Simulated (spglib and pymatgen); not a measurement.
**Y3Al3NiGe2 in P-62m**

Space group P-62m (No. 189); a = b = 6.9325 Å, c = 4.1629 Å, α = β = 90.00°, γ = 120.00°

```csv
atom,site,symmetry,x,y,z
Y,3f,m2m,0.0000,0.5965,0.0000
Al,3g,m2m,0.7736,0.7736,0.5000
Ni,1a,-62m,0.0000,0.0000,0.0000
Ge,2d,-6..,0.3333,0.6667,0.5000
```

Q: List all atoms of the conventional cell.

A: 9 atoms, in fractional coordinates:

```
atom       x       y       z
----  ------  ------  ------
Y     0.0000  0.5965  0.0000
Y     0.4035  0.4035  0.0000
Y     0.5965  0.0000  0.0000
Al    0.0000  0.2264  0.5000
Al    0.2264  0.0000  0.5000
Al    0.7736  0.7736  0.5000
Ni    0.0000  0.0000  0.0000
Ge    0.3333  0.6667  0.5000
Ge    0.6667  0.3333  0.5000
```

The structure is the DFT-relaxed one (GGA, GGA+U or r2SCAN) of Materials Project entry mp-10209. Worked out with spglib and pymatgen to 0.01 Å.
